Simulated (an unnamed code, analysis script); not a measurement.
# Osmium: energy and field at fixed moment, checked by hand

For Osmium, rebuild E(M) from the holding fields alone, and find where a free run should settle.

Method: PBE, PAW (harder files), in the unnamed code.

## (1) Set-up

The structure is hexagonal, space group P6_3/mmc (No. 194). Conventional cell: a = 2.734 Å, b = 2.734 Å, c = 4.320 Å, α = 90.00°, β = 90.00°, γ = 120.00°. Nearest to Os lie 12 Os at 2.68 to 2.73 Å.

The cell of this run holds 2 atoms, 2 of them with a starting moment; values «a cell» refer to the cell of the run in question.

## (2) One of the runs

Contents of input.yaml:

```yaml
crystal:
  lattice:
    - [2.7341, 0.0, 0.0]
    - [-1.36705, 2.3678000565, 0.0]
    - [0.0, 0.0, 4.3197]
  atoms:
    - { symbol: Os, position: [0.3333333333, 0.6666666667, 0.25], spin: 0.1 }
    - { symbol: Os, position: [0.6666666667, 0.3333333333, 0.75], spin: 0.1 }
magnetization:
  spin_polarized: true
  initial_magnetization: 0.2
  spin_locking: { lock_magnetization: hard }
kpoints:
  mp_grid: { grid: [16, 16, 9] }
hamiltonian:
  xc: pbe
  pseudopotentials: { kind: paw, source: dft }
scf:
  occupations: { method: fermi_dirac, width: 0.05 }
  max_iter: 120
  convergence: { dr2_threshold: 1.0e-08 }
basis:
  ecutwfc: 480.0
```

On the command line:

```bash
$ dft run input.yaml --threads 1 --pin off --max-ram 2560MiB --backend cpu --events-out ev --progress --plain --runs-dir out
```

Numbers of over 12 decimals in the logs are rounded to 6 here.

Log:

```text
Engine: dft, aarch64-unknown-linux-gnu
Pseudopotentials: kind: paw
Pseudopotential: Os, paw, valence charge 16, recommended cutoff 480 eV (normal), Os.paw
Functional definition: PBE
  parameter kappa = 0.804
  parameter beta = 0.066725
  exchange = pbe_x(kappa = kappa, mu = beta*pi^2/3)
  correlation = pbe_c(beta = beta)
Crystal: 2 atoms, lattice volume = 27.965 Å³
Basis set: ecut = 480 eV, 687 PW (Γ)
[...]
E_nonlocal   = -346.633371
  E_hartree    = 570.330336
  E_xc         = -840.444593
  E_vxc        = -649.247260  (∫ρ·V_xc dr)
  E_paw        = -17784.334735  (= ΣΔE_a)
  E_vpaw       = -135.509875  (= ΣTr[D̂ρ^β])
  E_aug_tail   = 0.000000  (compensation charges beyond the density's cutoff)
  E_ewald      = -4418.580283
  E_smearing   = -0.009428  (= −TS)
  E_closure    = 0.000000  (closes the sum)
  Σ components = -22937.968817   (vs F -22937.968817, Δ=0.00e0)
[key lines of the parts left out:]
SCF converged after 8 iterations
Magnetization: 0.2000 μB (16.1000 up, 15.9000 down)
Free energy (F): -22937.968817 eV
Fermi energy:    26.697060 (↑ 26.858596, ↓ 26.535525) eV
```

It took 11 s on 1 thread of Arm Neoverse V1, shared host; peak memory 0.38 GiB.

## (3) The table

The runs differ in the fixed total moment M alone. Energies count from a run without spin. The field is B = (E_F↑ − E_F↓)/2μB.

| M (μB a cell) | E (meV a cell) | B (T) |
| --- | --- | --- |
| 0.2 | 16.64 | 2791 |
| 0.4 | 61.79 | 4864 |
| 0.6 | 128.17 | 6626 |
| 0.8 | 216.14 | 8650 |
| 1 | 330.84 | 11174 |
| 1.2 | 473.13 | 13334 |
| 1.4 | 638.15 | 15082 |
| 1.6 | ? | 16560 |
| 1.8 | 1021.40 | 17997 |

Wanted: E at M = 1.6 μB.

## (4) The relation

Moving δN electrons from the down to the up channel costs (E_F↑ − E_F↓) δN and raises M by 2 μB δN, so dE/dM = (E_F↑ − E_F↓)/2μB = B, and one tesla is 0.05788 meV per μB. Between neighbours the trapezoid rule gives ΔE ≈ ½ (B₁ + B₂) ΔM × 0.05788:

| from M | to M | ΔE by the rule (meV) | ΔE of the runs (meV) |
| --- | --- | --- | --- |
| 0.2 | 0.4 | 44.31 | 45.15 |
| 0.4 | 0.6 | 66.51 | 66.38 |
| 0.6 | 0.8 | 88.42 | 87.97 |
| 0.8 | 1 | 114.74 | 114.70 |
| 1 | 1.2 | 141.86 | 142.29 |
| 1.2 | 1.4 | 164.49 | 165.02 |
| 1.4 | 1.6 | 183.16 | ? |
| 1.6 | 1.8 | 200.03 | ? |

So E(1.6) ≈ 638.15 + ½ × (15082 + 16560) × 0.2 × 0.05788 = 821.3 meV.

## (5) What came out

- predicted energy: 821 meV
- computed energy: 821 meV

The rule predicts 821.3 meV, and the run gave 821.3 meV; the trapezoid rule takes B as linear between the points. The field is positive throughout, so E rises with M over the whole range and no moment in it is held without a field. Only parallel starts were used; spin–orbit coupling and spin fluctuations are left out. Energies are free energies at a smearing of 0.05 eV, and with partly filled levels differences shift, at times strongly, as the smearing goes to zero.

[Logs and program files are shortened in this print: banners, set-up blocks, solver, clock and traceback lines can be left out without a mark of their own.]

[Logs are printed without paths, hosts, clocks, repeated set-up lines and the standing remarks that a program may print on its own settings, such as how far it seeks lower states.]

[Hosts, paths, dates, database ids (printed as entryN), source tags and the programs' standing remarks are cut or masked in the printed files.]
